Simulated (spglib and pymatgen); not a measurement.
Total pair distribution g(r) of the ideal crystal, all pairs weighted alike, broadened by a Gaussian of σ = 0.08 Å:

(r (Å), g(r)): (2.4, 0.00); (2.5, 0.03); (2.6, 0.72); (2.7, 5.09); (2.8, 8.90); (2.9, 3.78); (3.0, 0.38); (3.1, 0.01); (3.2, 0.00); (3.3, 0.00); (3.4, 0.00); (3.5, 0.00); (3.6, 0.00); (3.7, 0.05); (3.8, 0.60); (3.9, 1.82); (4.0, 1.66); (4.1, 0.54); (4.2, 0.06); (4.3, 0.00); (4.4, 0.04); (4.5, 0.14); (4.6, 0.28); (4.7, 1.58); (4.8, 4.89); (4.9, 4.05); (5.0, 0.90); (5.1, 0.06); (5.2, 0.18); (5.3, 0.72); (5.4, 0.88); (5.5, 1.24); (5.6, 1.74); (5.7, 0.79); (5.8, 0.09); (5.9, 0.01); (6.0, 0.10)

**Question.** Which structure gives this pair distribution?
A) Nb5Si3, I4/mcm (No. 140), a = b = 10.0727 Å, c = 5.0912 Å, α = β = γ = 90.00°
B) NbPd3, Pmmn, origin choice 1 (No. 59), a = 5.5275 Å, b = 13.7202 Å, c = 4.8798 Å, α = β = γ = 90.00°
C) Nb7As4, C2/m (No. 12), a = 15.5662 Å, b = 3.5516 Å, c = 14.3009 Å, α = γ = 90.00°, β = 104.83°
D) PdCl2, R-3, hexagonal axes (No. 148), a = b = 13.1438 Å, c = 8.9107 Å, α = β = 90.00°, γ = 120.00°

**Answer.** B, NbPd3, Pmmn, origin choice 1 (No. 59), a = 5.5275 Å, b = 13.7202 Å, c = 4.8798 Å, α = β = γ = 90.00°

Other candidates: Nb7As4, DFT-relaxed, Materials Project mp-1191483; PdCl2, DFT-relaxed, Materials Project mp-29487; Nb5Si3, DFT-relaxed, Materials Project mp-567996.

The structure is the DFT-relaxed one (GGA, GGA+U or r2SCAN) of Materials Project entry mp-669692. By spglib and pymatgen, symprec 0.01 Å.
